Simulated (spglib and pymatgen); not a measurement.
## Cd(CuSe)$_{2}$ structure problem

The cell below is in an arbitrary setting: basis, origin, orientation and order of atoms are not standard.

```cif
data_CdCu2Se2
_chemical_formula_sum 'Cd1 Cu2 Se2'
_space_group_name_H-M_alt 'P 1'
_space_group_IT_number 1
_cell_length_a 7.95196
_cell_length_b 3.99040
_cell_length_c 3.99040
_cell_angle_alpha 120.000
_cell_angle_beta 75.469
_cell_angle_gamma 75.469
loop_
_space_group_symop_operation_xyz
  'x, y, z'
loop_
_atom_site_label
_atom_site_type_symbol
_atom_site_fract_x
_atom_site_fract_y
_atom_site_fract_z
_atom_site_occupancy
Cd1 Cd 0.70760 0.13867 0.57051 1
Cu1 Cu 0.11387 0.39907 0.49758 1
Cu2 Cu 0.30133 0.87827 0.64345 1
Se1 Se 0.95142 0.22818 0.99336 1
Se2 Se 0.46378 0.04916 0.14767 1
```

**Question.** Determine the space group and list the independent atoms.

**Answer.** Trigonal, point group -3m, Pearson symbol hP5; the primitive cell holds 5 atoms. Sites, in one of the equivalent choices of origin:

Space group P-3m1 (No. 164); a = b = 3.9904 Å, c = 6.8783 Å, α = β = 90.00°, γ = 120.00°

```
atom  site  symmetry       x       y       z
----  ----  --------  ------  ------  ------
Cd      1a      -3m.  0.0000  0.0000  0.0000
Cu      2d       3m.  0.3333  0.6667  0.4063
Se      2d       3m.  0.6667  0.3333  0.2438
```

Structure: Materials Project mp-1096867, relaxed with DFT. Worked out with spglib and pymatgen to 0.01 Å.
